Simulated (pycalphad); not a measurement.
CALPHAD calculation (pycalphad, COST 507 light-alloy database (1999)), 1 atm. The database dates from 1999; later assessments differ in places, in temperatures and in the compounds included. The system is extrapolated from its subsystems; higher-order compounds may be missing. Diffusion is slow at the low end, where real alloys seldom reach equilibrium.

Molar enthalpy of Al-1.507Zn-0.6975Cu (wt.%) in equilibrium (SER reference):

```tsv
T (°C)	H (kJ/mol)	phases
827	34.07	liquid
777	32.49	liquid
727	30.90	liquid
702	30.11	liquid
677	29.32	liquid
627	17.05	fcc
602	16.23	fcc
577	15.43	fcc
527	13.86	fcc
477	12.34	fcc
427	10.86	fcc
377	9.41	fcc
327	7.99	fcc + ALCU_THETA
277	6.55	fcc + ALCU_THETA
227	5.16	fcc + ALCU_THETA
177	3.81	fcc + ALCU_THETA
127	2.50	fcc + ALCU_THETA
77	1.23	fcc + ALCU_THETA
```

Cooling from 677 °C to 627 °C, across the freezing range, releases 12.3 kJ/mol, or 449 J/g. The slope is 32 J/(mol K) in the liquid and 33 J/(mol K) just below the solidus, where it includes any heat of precipitation. Liquidus 656 °C, solidus 636 °C. Changes were sought between steps of 25 K, so a narrower field can be missed.

Database names, with the compositions (at.%) that they take in these runs: ALCU_THETA: Al 67 Cu 33.
